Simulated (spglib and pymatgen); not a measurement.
AlHO$_{2}$ in Pmn2₁

Space group Pmn2₁ (No. 31); a = 2.8615 Å, b = 4.2635 Å, c = 4.7700 Å, α = β = γ = 90.00°

```csv
atom,site,symmetry,x,y,z
Al,2a,m..,0.5000,0.2763,0.4911
H,2a,m..,0.0000,0.8055,0.4770
O,2a,m..,0.5000,0.4975,0.1488
O,2a,m..,0.0000,0.0009,0.3486
```

Q: Expand the sites to the full conventional cell.

A: 8 atoms, in fractional coordinates:

| atom | x | y | z |
|---|---|---|---|
| Al | 0.0000 | 0.7237 | 0.9911 |
| Al | 0.5000 | 0.2763 | 0.4911 |
| H | 0.0000 | 0.8055 | 0.4770 |
| H | 0.5000 | 0.1945 | 0.9770 |
| O | 0.0000 | 0.5025 | 0.6488 |
| O | 0.5000 | 0.4975 | 0.1488 |
| O | 0.0000 | 0.0009 | 0.3486 |
| O | 0.5000 | 0.9991 | 0.8486 |

Structure: Materials Project mp-23807, relaxed with DFT. By spglib and pymatgen, symprec 0.01 Å.
